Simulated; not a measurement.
Input (CCSD(T)/def2-SVPD):

Input for the program:
```yaml
crystal:
  periodic: [false, false, false]
  atoms:
    - {symbol: Zn, position_ang: [-0.00119144, 0.02643681, -0.01894923]}
    - {symbol: F, position_ang: [0.66784104, 1.28324622, -1.04492430]}
    - {symbol: N, position_ang: [-0.54678419, -1.33182992, 1.05925181]}
    - {symbol: H, position_ang: [-1.18670939, -1.98475590, 0.62343225]}
    - {symbol: H, position_ang: [-0.96062740, -1.03475511, 1.93460067]}
basis:
  gaussian:
    orbitals: def2-SVPD
magnetization: {spin_polarized: false}
correlation: {method: ccsd_t, electrons: outside_noble_gas}
```

Output:

```
Functional definition: HF
integrals: 0.10 GiB planned
888 factors; integrals over basis functions are off by at most 1.0e-3 eV
mean field: 0.32 GiB planned
mean field evaluation 1: about -52583.6571 eV, gradient 4.3e1 eV
mean field evaluation 2: about -52583.7203 eV, gradient 4.3e1 eV
mean field evaluation 4: about -52587.1582 eV, gradient 2.6e0 eV
mean field evaluation 8: about -52587.1873 eV, gradient 3.5e-1 eV
mean field evaluation 16: about -52583.6572 eV, gradient 4.3e1 eV
mean field -52587.18788447 eV, -1932.5435098782 hartree, gradient 2.0e-6 eV, S^2 0.000000; 0 other end points of the search recorded, 0 dependent functions left out
11 core orbitals not correlated
reference -52587.18788447 eV, -1932.5435098782 hartree; 13, 13 occupied and 69, 69 virtual orbitals, 888 factors
second order -19.16782501 eV of doubles, -0.00000000 eV of singles
coupled cluster: 0.26 GiB planned
cycle   1  -18.15988085 eV  change     1.0e0 eV  update   1.3e-1
cycle   2  -18.69161922 eV  change   -5.3e-1 eV  update   4.3e-2
cycle   3  -18.79329706 eV  change   -1.0e-1 eV  update   2.0e-2
cycle   4  -18.78501111 eV  change    8.3e-3 eV  update   6.0e-3
cycle   5  -18.77787550 eV  change    7.1e-3 eV  update   2.5e-3
cycle   6  -18.77845310 eV  change   -5.8e-4 eV  update   8.4e-4
cycle   7  -18.77871420 eV  change   -2.6e-4 eV  update   2.9e-4
cycle   8  -18.77856240 eV  change    1.5e-4 eV  update   1.3e-4
cycle   9  -18.77855270 eV  change    9.7e-6 eV  update   5.6e-5
cycle  10  -18.77858975 eV  change   -3.7e-5 eV  update   2.4e-5
cycle  11  -18.77856598 eV  change    2.4e-5 eV  update   1.0e-5
perturbative correction -0.53602687 eV, -0.0196986243 hartree
Total energy: -52606.50247733 eV, -1933.2533080737 hartree
```
